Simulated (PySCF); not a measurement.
B(H)(Br)(Et) (C2H6BBr), SMILES CCBBr. Coordinates come from a PBE-D3(BJ)/def2-SVP optimisation. Other conformers were not sampled.

Problem. Give the equilibrium geometry at PBE-D3(BJ)/def2-SVP (PySCF confirms it by a frequency run) as bond lengths and angles. (An estimate is asked for; the answer gives what the named calculation found.)

Solution. One answer among several that fit: 
Atoms: B1 H2 Br3 C4 C5 H6 H7 H8 H9 H10. Bonds (Å): B1–H2 1.216, B1–Br3 1.922, B1–C4 1.561, C4–C5 1.536, C4–H6 1.111, C4–H7 1.122, C5–H8 1.109, C5–H9 1.109, C5–H10 1.109. Bond angles (°): H2–B1–Br3 115.2, H2–B1–C4 123.5, Br3–B1–C4 121.3, B1–C4–C5 116.1, B1–C4–H6 111.7, B1–C4–H7 102.2, C5–C4–H6 112.1, C5–C4–H7 109.4, H6–C4–H7 104.0, C4–C5–H8 111.5, C4–C5–H9 111.2, C4–C5–H10 111.9, H8–C5–H9 107.1, H8–C5–H10 107.6, H9–C5–H10 107.3.
Charge 0, spin multiplicity 1.
